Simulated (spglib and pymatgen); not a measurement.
```cif
data_Fe12Nd4O36Sr8
_chemical_formula_sum 'Sr8 Nd4 Fe12 O36'
_space_group_name_H-M_alt 'C2/c'
_space_group_IT_number 15
_space_group_name_Hall '-C 2yc'
_cell_length_a 9.57313
_cell_length_b 5.57756
_cell_length_c 13.49056
_cell_angle_alpha 90.000
_cell_angle_beta 90.022
_cell_angle_gamma 90.000
loop_
_atom_site_label
_atom_site_type_symbol
_atom_site_symmetry_multiplicity
_atom_site_Wyckoff_symbol
_atom_site_fract_x
_atom_site_fract_y
_atom_site_fract_z
_atom_site_occupancy
Sr1 Sr 8 f 0.33320 0.00260 0.08330 1
Nd1 Nd 4 e 0.00000 0.00030 0.75000 1
Fe1 Fe 8 f 0.33330 0.00060 0.33410 1
Fe2 Fe 4 a 0.00000 0.00000 0.00000 1
O1 O 8 f 0.16210 0.04350 0.41140 1
O2 O 4 e 0.00000 0.44190 0.25000 1
O3 O 8 f 0.27410 0.26020 0.24400 1
O4 O 8 f 0.09640 0.24850 0.07930 1
O5 O 8 f 0.06690 0.24030 0.59420 1
```

Problem. Decompose the zone-centre vibrations into irreducible representations and say which are IR or Raman active.

Solution. Point group 2/m, 30 atoms in the primitive cell, 90 modes. Γ = 20Ag + 22Bg + 23Au + 25Bu. Acoustic: Au + 2Bu. IR active: 22Au + 23Bu. Raman active: 20Ag + 22Bg. Silent: none. (Labels as in phonopy's character tables, standard setting.)

Structure: Materials Project mp-1218798, relaxed with DFT. By spglib and pymatgen, symprec 0.01 Å.
